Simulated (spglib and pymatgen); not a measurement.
Space group Cmcm (No. 63); a = 3.9595 Å, b = 16.1963 Å, c = 3.9537 Å, α = 90.00°, β = 90.00°, γ = 90.00°

```json
[
 {"atom": "Tm", "site": "4c", "symmetry": "m2m", "x": "0.0000", "y": "0.3931", "z": "0.2500"},
 {"atom": "Co", "site": "4c", "symmetry": "m2m", "x": "0.0000", "y": "0.1780", "z": "0.2500"},
 {"atom": "Si", "site": "4c", "symmetry": "m2m", "x": "0.0000", "y": "0.0418", "z": "0.2500"},
 {"atom": "Si", "site": "4c", "symmetry": "m2m", "x": "0.0000", "y": "0.2497", "z": "0.7500"}
]
```

Problem. Which reflections appear in the electron diffraction pattern down [010]?

Solution. one of each Friedel pair, out to 0.71 1/Å (kinematic intensities, thin crystal, no double diffraction; above 0.5 % of the strongest):

| hkl | g (1/Å) | d (Å) | I (%) |
|---|---|---|---|
| 200 | 0.505 | 1.980 | 100 |
| 002 | 0.506 | 1.977 | 100 |
| 202 | 0.715 | 1.399 | 49 |
| 2 0 -2 | 0.715 | 1.399 | 49 |

Coordinates from mp-1025408 of the Materials Project (computed, not measured). (spglib and pymatgen; tolerance 0.01 Å.)
